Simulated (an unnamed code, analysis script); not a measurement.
# Easy axis and orbital moments of Ba2FeMoO6

Which way do the moments of Ba2FeMoO6 point, and how firm is the answer?

Main program and level: unnamed code; PBEsol with U = 4.5 eV on Fe d and U = 2 eV on Mo d (ortho-atomic projectors), PAW set soft_1 (files made for PBE).

This account leaves out most program logs.

## Step 1: The starting structure

Symmetry: Fm-3m, No. 225, cubic system. Conventional cell: a = 8.069 Å, b = 8.069 Å, c = 8.069 Å, α = 90.00°, β = 90.00°, γ = 90.00°. Nearest to Ba lie 12 O at 2.85 Å. Fe has 6 O at 2.07 Å nearest. Nearest to Mo lie 6 O at 1.96 Å. Nearest to O lie 1 Mo at 1.96 Å and 1 Fe at 2.07 Å and 4 Ba at 2.85 Å. Farther neighbours and most contacts between anions are not listed.

The cell of this run holds 10 atoms, 2 of them with a starting moment; values «a cell» refer to the cell of the run in question.

## Step 2: Collinear start 1: ferro ++

The order that a run ends on hangs on its start, so several orders are typed and the lowest is carried on. The program's own search can turn an unstable start over.

File input.yaml:

```yaml
crystal:
  lattice:
    - [0.0, 4.0345, 4.0345]
    - [4.0345, 0.0, 4.0345]
    - [4.0345, 4.0345, 0.0]
  atoms:
    - { symbol: Ba, position: [0.25, 0.25, 0.25] }
    - { symbol: Ba, position: [0.75, 0.75, 0.75] }
    - { symbol: Fe, position: [0.5, 0.5, 0.5], spin: 4.0 }
    - { symbol: Mo, position: [0.0, 0.0, 0.0], spin: 2.0 }
    - { symbol: O, position: [0.7568, 0.2432, 0.2432] }
    - { symbol: O, position: [0.2432, 0.7568, 0.2432] }
    - { symbol: O, position: [0.2432, 0.7568, 0.7568] }
    - { symbol: O, position: [0.7568, 0.2432, 0.7568] }
    - { symbol: O, position: [0.2432, 0.2432, 0.7568] }
    - { symbol: O, position: [0.7568, 0.7568, 0.2432] }
magnetization:
  spin_polarized: true
kpoints:
  mp_grid: { grid: [4, 4, 4] }
hamiltonian:
  xc: pbesol
  hubbard:
    projectors: ortho-atomic
    sites:
      - { species: Fe, l: d, u_eff: 4.5 }
      - { species: Mo, l: d, u_eff: 2.0 }
  pseudopotentials: { kind: paw, paw: { folder: soft_1 }, xc_functional: pbe }
scf:
  occupations: { method: fermi_dirac, width: 0.05 }
  max_iter: 120
  convergence: { dr2_threshold: 1.0e-08 }
output:
  write_density: true
  write_potential: true
  elf: true
  volumetric_format: npy
```

Launch:

```bash
$ dft run input.yaml --threads 2 --pin off --max-ram 5632MiB --backend cpu --events-out ev --progress --plain --runs-dir out
```

Elapsed: 6 min, on 2 threads of Arm Neoverse V1, shared host; peak memory 1.2 GiB.

It ends ferromagnetic, with 3.45 μB on the largest site.

## Step 3: Collinear start 2: ferri +-

The density is converged from the given moments; the state reached depends on that start.

input.yaml: that of step 2 with these lines changed.

```diff
@@ -9,3 +9,3 @@
     - { symbol: Fe, position: [0.5, 0.5, 0.5], spin: 4.0 }
-    - { symbol: Mo, position: [0.0, 0.0, 0.0], spin: 2.0 }
+    - { symbol: Mo, position: [0.0, 0.0, 0.0], spin: -2.0 }
     - { symbol: O, position: [0.7568, 0.2432, 0.2432] }
@@ -32,6 +32 @@
   convergence: { dr2_threshold: 1.0e-08 }
-output:
-  write_density: true
-  write_potential: true
-  elf: true
-  volumetric_format: npy
```

The job ended after 5.3 min (2 threads; peak memory 1.2 GiB).

It ends ferromagnetic, with 3.46 μB on the largest site.

## Step 4: Which start is lowest

```tsv
typed order	atoms	final state	energy (meV/atom)	largest moment (μB)
ferro ++	10	ferromagnetic	0.00	3.45
ferri +-	10	ferromagnetic	0.03	3.46
```

The session goes on from the lowest state with moments found, typed ferro ++.

Spin moment in the atom's sphere by atom:

```tsv
atom	spin moment in the atom's sphere (μB)
Ba1	0.00
Ba2	0.00
Fe3	3.45
Mo4	0.00
O5	0.04
O6	0.03
O7	0.04
O8	0.03
O9	0.04
O10	0.04
```

Tables count atoms from 1; parts of the log count from 0.

The folder named start holds the saved collinear state.

## Step 5: Moments along [001], mesh 2×2×2

Spin–orbit coupling ties the moments to the lattice. One self-consistent run is made for each direction, alike in all else.

File input.yaml:

```yaml
crystal:
  lattice:
    - [0.0, 4.0345, 4.0345]
    - [4.0345, 0.0, 4.0345]
    - [4.0345, 4.0345, 0.0]
  atoms:
    - { symbol: Ba, position: [0.25, 0.25, 0.25] }
    - { symbol: Ba, position: [0.75, 0.75, 0.75] }
    - { symbol: Fe, position: [0.5, 0.5, 0.5], spin: 3.45, spin_axis: [0.0, 0.0, 1.0] }
    - { symbol: Mo, position: [0.0, 0.0, 0.0] }
    - { symbol: O, position: [0.7568, 0.2432, 0.2432] }
    - { symbol: O, position: [0.2432, 0.7568, 0.2432] }
    - { symbol: O, position: [0.2432, 0.7568, 0.7568] }
    - { symbol: O, position: [0.7568, 0.2432, 0.7568] }
    - { symbol: O, position: [0.2432, 0.2432, 0.7568] }
    - { symbol: O, position: [0.7568, 0.7568, 0.2432] }
kpoints:
  mp_grid: { grid: [2, 2, 2] }
hamiltonian:
  xc: pbesol
  hubbard:
    projectors: ortho-atomic
    sites:
      - { species: Fe, l: d, u_eff: 4.5 }
      - { species: Mo, l: d, u_eff: 2.0 }
  pseudopotentials: { kind: paw_fr, paw: { folder: soft_1 }, xc_functional: pbe }
scf:
  occupations: { method: fermi_dirac, width: 0.05 }
  max_iter: 120
  convergence: { dr2_threshold: 1.0e-08 }
basis:
  ecutwfc: 420.0
magnetization:
  noncollinear: true
  spin_orbit: true
output:
  hubbard: { sites: [{ species: Fe, l: d }, { species: Mo, l: d }] }
```

It took 68 s on 2 threads; peak memory 1.1 GiB.

It ends ferromagnetic, with 3.45 μB on the largest site. The orbital moment of Fe no. 3 has a size of 0.84 μB.

Orbital moment of the d or f shell by atom:

```tsv
atom	x (μB)	y (μB)	z (μB)	size
Fe3	0.000	0.000	0.841	0.841
Mo4	0.000	0.000	0.027	0.027
```

## Step 6: Moments along [110], mesh 2×2×2

input.yaml: that of step 5 with these lines changed.

```diff
@@ -8,3 +8,3 @@
     - { symbol: Ba, position: [0.75, 0.75, 0.75] }
-    - { symbol: Fe, position: [0.5, 0.5, 0.5], spin: 3.45, spin_axis: [0.0, 0.0, 1.0] }
+    - { symbol: Fe, position: [0.5, 0.5, 0.5], spin: 3.45, spin_axis: [0.707107, 0.707107, 0.0] }
     - { symbol: Mo, position: [0.0, 0.0, 0.0] }
```

Elapsed: 98 s, on 2 threads; peak memory 1.1 GiB; 3.3 min of CPU time.

It ends ferromagnetic, with 3.47 μB on the largest site. The orbital moment of Fe no. 3 has a size of 0.49 μB.

Between step 5 and this run (direction [110]) the value for the largest orbital moment of the d or f shell moves from 0.841 μB to 0.490 μB (-42 %).

## Step 7: Moments along [111], mesh 2×2×2

input.yaml: that of step 6 with these lines changed.

```diff
@@ -8,3 +8,3 @@
     - { symbol: Ba, position: [0.75, 0.75, 0.75] }
-    - { symbol: Fe, position: [0.5, 0.5, 0.5], spin: 3.45, spin_axis: [0.707107, 0.707107, 0.0] }
+    - { symbol: Fe, position: [0.5, 0.5, 0.5], spin: 3.45, spin_axis: [0.57735, 0.57735, 0.57735] }
     - { symbol: Mo, position: [0.0, 0.0, 0.0] }
```

It took 59 s on 2 threads; peak memory 1.1 GiB.

It ends ferromagnetic, with 3.47 μB on the largest site. The orbital moment of Fe no. 3 has a size of 0.69 μB.

Between step 5 and this run (direction [111]) the value for the largest orbital moment of the d or f shell moves from 0.841 μB to 0.688 μB (-18 %).

## Step 8: Moments along [001], mesh 3×3×3

The anisotropy is a small difference of large sums over k, so the mesh is changed to 3×3×3.

input.yaml: that of step 7 with these lines changed.

```diff
@@ -8,3 +8,3 @@
     - { symbol: Ba, position: [0.75, 0.75, 0.75] }
-    - { symbol: Fe, position: [0.5, 0.5, 0.5], spin: 3.45, spin_axis: [0.57735, 0.57735, 0.57735] }
+    - { symbol: Fe, position: [0.5, 0.5, 0.5], spin: 3.45, spin_axis: [0.0, 0.0, 1.0] }
     - { symbol: Mo, position: [0.0, 0.0, 0.0] }
@@ -17,3 +17,3 @@
 kpoints:
-  mp_grid: { grid: [2, 2, 2] }
+  mp_grid: { grid: [3, 3, 3] }
 hamiltonian:
```

Run time: 79 s. Hardware: 2 threads; peak memory 1.1 GiB.

It ends ferromagnetic, with 3.45 μB on the largest site. The orbital moment of Fe no. 3 has a size of 0.85 μB.

## Step 9: Force theorem on 3×3×3

The force theorem adds spin–orbit coupling to the states of one collinear run, with charge and longitudinal magnetisation frozen, and gives all directions at once.

input.yaml: that of step 8 with these lines changed.

```diff
@@ -8,3 +8,3 @@
     - { symbol: Ba, position: [0.75, 0.75, 0.75] }
-    - { symbol: Fe, position: [0.5, 0.5, 0.5], spin: 3.45, spin_axis: [0.0, 0.0, 1.0] }
+    - { symbol: Fe, position: [0.5, 0.5, 0.5], spin: 3.45 }
     - { symbol: Mo, position: [0.0, 0.0, 0.0] }
@@ -16,2 +16,4 @@
     - { symbol: O, position: [0.7568, 0.7568, 0.2432] }
+magnetization:
+  spin_polarized: true
 kpoints:
@@ -25,3 +27,3 @@
       - { species: Mo, l: d, u_eff: 2.0 }
-  pseudopotentials: { kind: paw_fr, paw: { folder: soft_1 }, xc_functional: pbe }
+  pseudopotentials: { kind: paw, paw: { folder: soft_1 }, xc_functional: pbe }
 scf:
@@ -32,6 +34,12 @@
   ecutwfc: 420.0
-magnetization:
-  noncollinear: true
-  spin_orbit: true
 output:
-  hubbard: { sites: [{ species: Fe, l: d }, { species: Mo, l: d }] }
+  eigenstates:
+    nscf_kmesh: { grid: [3, 3, 3] }
+    top_band: c76
+    magnetocrystalline_anisotropy:
+      directions:
+        - [0.0, 0.0, 1.0]
+        - [0.707107, 0.707107, 0.0]
+        - [0.57735, 0.57735, 0.57735]
+checkpoint:
+  read: start
```

Elapsed: 4.3 min, on 2 threads; peak memory 0.89 GiB; 8.6 min of CPU time.

magnetocrystalline_anisotropy.tsv:

```text
# direction_x	direction_y	direction_z	energy_mev	energy_tetrahedra_mev	beyond_first_order_mev	atom_0_mev	atom_1_mev	atom_2_mev	atom_3_mev	atom_4_mev	atom_5_mev	atom_6_mev	atom_7_mev	atom_8_mev	atom_9_mev	orbital_0_along_direction_mub	orbital_1_along_direction_mub	orbital_2_along_direction_mub	orbital_3_along_direction_mub	orbital_4_along_direction_mub	orbital_5_along_direction_mub	orbital_6_along_direction_mub	orbital_7_along_direction_mub	orbital_8_along_direction_mub	orbital_9_along_direction_mub
# format = dft-magnetocrystalline-anisotropy/3
# nscf_kmesh_grid = 3 3 3
# nscf_kmesh_shift = 0 0 0
# n_bands = 119
# occupation_method = fermi_dirac
# smearing_width_ev = 0.05
# xc_rung = gga
# a1_ang = 0 4.0345 4.0345
# a2_ang = 4.0345 0 4.0345
# a3_ang = 4.0345 4.0345 0
# atom = 0 Ba 0.25 0.25 0.25
# atom = 1 Ba 0.75 0.75 0.75
# atom = 2 Fe 0.5 0.5 0.5
# atom = 3 Mo 0 0 0
# atom = 4 O 0.7568 0.2432 0.2432
# atom = 5 O 0.2432 0.7568 0.2432
# atom = 6 O 0.2432 0.7568 0.7568
# atom = 7 O 0.7568 0.2432 0.7568
# atom = 8 O 0.2432 0.2432 0.7568
# atom = 9 O 0.7568 0.7568 0.2432
# kernel_functional = own
# kernel_scale = 1.03656
# goldstone_residual = 0.0117573
# bands_end_over_fermi_ev = 28.7994
# easy_direction_run = 1
# easy_direction_tetrahedra = 1
0	0	1	0	0	8.93047	0	0	0	0	0	0	0	0	0	0	0.000424617	0.000424617	0.183574	0.00712016	-0.000149999	4.02561e-05	-0.000149999	4.02561e-05	-0.000241666	-0.000241666
0.707107	0.707107	0	-1.04375	-1.04333	4.23694	-0.00651211	-0.0065121	-0.812857	-0.0566076	0.00602251	0.00496033	0.00602251	0.00496033	-0.0116765	-0.0116765	0.000538613	0.000538613	0.243656	0.0102517	-0.000234907	0.000138901	-0.000234907	0.000138901	-4.95406e-05	-4.95407e-05
0.57735	0.57735	0.57735	1.00171	0.997163	24.1071	-0.0209475	-0.0209475	-1.49068	-0.0673862	0.00367377	0.0042005	0.00367377	0.0042005	-0.00819095	-0.00819095	0.000715947	0.000715947	0.28185	0.0108563	-0.000229982	0.000201963	-0.000229982	0.000201963	-4.6922e-05	-4.69221e-05
```

The spin–orbit runs not shown (2) differ from those above in the direction alone.

## Step 10: Spin and orbital moments

Atoms are numbered from 1 in the order of the input (the log counts from 0); those that repeat these sizes, with either sign, are left out. Spin and orbital moments of the d and f shells:

```tsv
method	basis	mesh	direction	atom	shell spin along it (μB)	orbital moment along it (μB)
self-consistent	PAW set soft_1	2x2x2	[001]	Fe no. 3	3.69	0.8413
self-consistent	PAW set soft_1	2x2x2	[001]	Mo no. 4	-0.042	0.0272
self-consistent	PAW set soft_1	2x2x2	[110]	Fe no. 3	3.699	0.4902
self-consistent	PAW set soft_1	2x2x2	[110]	Mo no. 4	-0.0725	0.0144
self-consistent	PAW set soft_1	2x2x2	[111]	Fe no. 3	3.701	0.6882
self-consistent	PAW set soft_1	2x2x2	[111]	Mo no. 4	-0.0763	0.0194
self-consistent	PAW set soft_1	3x3x3	[001]	Fe no. 3	3.685	0.8498
self-consistent	PAW set soft_1	3x3x3	[001]	Mo no. 4	-0.0265	0.0393
self-consistent	PAW set soft_1	3x3x3	[110]	Fe no. 3	3.685	0.3743
self-consistent	PAW set soft_1	3x3x3	[110]	Mo no. 4	-0.0351	0.0192
self-consistent	PAW set soft_1	3x3x3	[111]	Fe no. 3	3.691	0.6867
self-consistent	PAW set soft_1	3x3x3	[111]	Mo no. 4	-0.0468	0.0296
```

## Step 11: What came out

* shell spin of Fe no. 3, moments [111]: 3.69 μB
* orbital moment of Fe no. 3 along its axis, moments [111]: 0.687 μB

In words: On Fe no. 3 the orbital moment is parallel to the spin and runs from 0.37 to 0.85 μB over directions and meshes. Between directions the runs differ in their moments or in the partial filling of levels by more than a turn of the moments should cause, so their energies are not subtracted and no easy axis is named. The runs on the finest mesh spread over 31 meV a cell. Only this order was carried on, and the real compound can order otherwise.

[Logs and program files are shortened in this print: banners, set-up blocks, solver, clock and traceback lines can be left out without a mark of their own.]

[Logs are printed without paths, hosts, clocks, repeated set-up lines and the standing remarks that a program may print on its own settings, such as how far it seeks lower states.]

[Hosts, paths, dates, database ids (printed as entryN), source tags and the programs' standing remarks are cut or masked in the printed files.]
